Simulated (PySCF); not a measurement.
Gas-phase reaction: Sb + 5 F → SbF₅

Energies from PySCF, thermal terms from the rigid-rotor harmonic-oscillator model, ideal gas at 1 bar. † marks an energy on the PBE0/def2-TZVP geometry and frequencies. Open shells (unrestricted): Sb (multiplicity 4), F (multiplicity 2, electronic degeneracy 6); the rest are closed-shell singlets. Spin-orbit splitting is ignored; it lowers the true energy and changes the entropy of F. B3LYP is the form with VWN-RPA correlation. Sb: scalar-relativistic def2 core potential, no spin-orbit coupling. The harmonic model lacks anharmonicity and excited electronic states, which grow with temperature; levels with a mode under 35 cm⁻¹ are left out. Soft modes under 120 cm⁻¹ make the harmonic entropy rough for SbF₅.

ΔH° and ΔS° at 298 K: B3LYP/def2-TZVP† -1851 kJ, -637 J/K; M06-2X/def2-TZVP† -1883 kJ, -637 J/K; PBE/def2-TZVP† -1992 kJ, -637 J/K.

Q: With the heat capacities included, give log10 K (1 bar) at 500, 600, 1000, 1400, 1800 K from B3LYP/def2-TZVP†, M06-2X/def2-TZVP†, PBE/def2-TZVP†.

A: 
| T (K) | B3LYP/def2-TZVP† | M06-2X/def2-TZVP† | PBE/def2-TZVP† |
|---|---|---|---|
| 500 | 160.0 | 163.3 | 174.7 |
| 600 | 127.7 | 130.5 | 140.0 |
| 1000 | 63.2 | 64.8 | 70.6 |
| 1400 | 35.5 | 36.7 | 40.8 |
| 1800 | 20.2 | 21.1 | 24.3 |
